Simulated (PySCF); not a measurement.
Gas-phase reaction: InF₃ + ClF → InCl + 4 F

Energies from PySCF (xtb for GFN2), thermal terms from the rigid-rotor harmonic-oscillator model, ideal gas at 1 bar. † marks an energy on the PBE0/def2-TZVP geometry and frequencies; other levels use their own. CCSD(T) freezes the core. Open shells (unrestricted): F (multiplicity 2, electronic degeneracy 6); the rest are closed-shell singlets. GFN2 has no spin-polarisation term. Spin-orbit splitting is ignored; it lowers the true energy and changes the entropy of F. B3LYP is the form with VWN-RPA correlation. In: scalar-relativistic def2 core potential, no spin-orbit coupling. CCSD(T) isn't extrapolated to the basis-set limit; its ΔH°(298 K) is 900.2 kJ in def2-SVP and 977.6 kJ in def2-TZVPP. The harmonic model lacks anharmonicity and excited electronic states, which grow with temperature; levels with a mode under 35 cm⁻¹ are left out.

ΔH° and ΔS° at 298 K: B3LYP/def2-TZVP† 982 kJ, 363 J/K; BLYP/def2-TZVP† 1045 kJ, 363 J/K; CCSD(T)/def2-TZVPP† 978 kJ, 363 J/K; GFN2-xTB 959 kJ, 340 J/K.

Problem. With the heat capacities included, give log10 K (1 bar) at 600, 1400, 1600, 1800, 2500 K from B3LYP/def2-TZVP†, BLYP/def2-TZVP†, CCSD(T)/def2-TZVPP†, GFN2-xTB.

Solution. 
| T (K) | B3LYP/def2-TZVP† | BLYP/def2-TZVP† | CCSD(T)/def2-TZVPP† | GFN2-xTB |
|---|---|---|---|---|
| 600 | -66.4 | -71.9 | -66.0 | -65.7 |
| 1400 | -17.4 | -19.7 | -17.2 | -17.9 |
| 1600 | -12.7 | -14.8 | -12.6 | -13.4 |
| 1800 | -9.2 | -11.0 | -9.0 | -9.9 |
| 2500 | -1.1 | -2.4 | -1.0 | -2.1 |
